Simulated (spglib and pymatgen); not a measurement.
```yaml
crystal:
  lattice:
    - [3.46554, 2.00083, 9.89841]
    - [-3.46554, 2.00083, 9.89841]
    - [0.00000, -4.00166, 9.89841]
  atoms:
    - { symbol: Cs, position: [0.81289, 0.81289, 0.81289] }
    - { symbol: Cs, position: [0.18711, 0.18711, 0.18711] }
    - { symbol: Cs, position: [0.68494, 0.68494, 0.68494] }
    - { symbol: Cs, position: [0.31506, 0.31506, 0.31506] }
    - { symbol: Sn, position: [0.44956, 0.44956, 0.44956] }
    - { symbol: Sn, position: [0.55044, 0.55044, 0.55044] }
    - { symbol: Au, position: [0.78821, 0.78821, 0.19384] }
    - { symbol: Au, position: [0.21178, 0.21179, 0.80616] }
    - { symbol: Au, position: [0.19384, 0.78821, 0.78821] }
    - { symbol: Au, position: [0.80616, 0.21178, 0.21179] }
    - { symbol: Au, position: [0.78821, 0.19384, 0.78821] }
    - { symbol: Au, position: [0.21179, 0.80616, 0.21179] }
    - { symbol: Au, position: [0.00000, 0.00000, 0.00000] }
```

Question: Reduce this cell to its standard setting and name the space group.

Answer: Trigonal, point group -3m, Pearson symbol hR13; the primitive cell holds 13 atoms. Sites, in one of the equivalent choices of origin:

Space group R-3m, hexagonal axes (No. 166); a = b = 6.931 Å, c = 29.695 Å, α = β = 90.00°, γ = 120.00°

| atom | site | symmetry | x | y | z |
|---|---|---|---|---|---|
| Cs | 6c | 3m | 0.0000 | 0.0000 | 0.1871 |
| Cs | 6c | 3m | 0.0000 | 0.0000 | 0.3151 |
| Sn | 6c | 3m | 0.0000 | 0.0000 | 0.4496 |
| Au | 18h | .m | 0.1352 | 0.2704 | 0.0766 |
| Au | 3a | -3m | 0.0000 | 0.0000 | 0.0000 |

Coordinates from mp-510696 of the Materials Project (computed, not measured). (spglib and pymatgen; tolerance 0.01 Å.)
